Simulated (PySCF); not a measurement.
Gas-phase reaction: 3 C₂F₄ + 2 CH₄ ⇌ 2 C₂F₆ + C₄H₈ (cis-2-butene)

Method: PySCF energies plus ideal-gas RRHO corrections (1 bar). † marks an energy on the PBE0/def2-TZVP geometry and frequencies; other levels use their own. MP2 freezes the core. All species are closed-shell singlets. MP2 isn't extrapolated to the basis-set limit.

PBE0/def2-TZVP gives ΔH°(298 K) = -499 kJ.

What do ωB97M-V/def2-TZVP†, PBE/def2-TZVP†, MP2/def2-TZVPP† give?

ωB97M-V/def2-TZVP†: -523 kJ; PBE/def2-TZVP†: -443 kJ; MP2/def2-TZVPP†: -558 kJ. For scale, ΔH°(298 K) is -499 kJ at this level, -523 kJ at ωB97M-V/def2-TZVP†, and runs from -605 to -286 kJ over the 19 levels computed († marks an energy on the PBE0/def2-TZVP geometry).
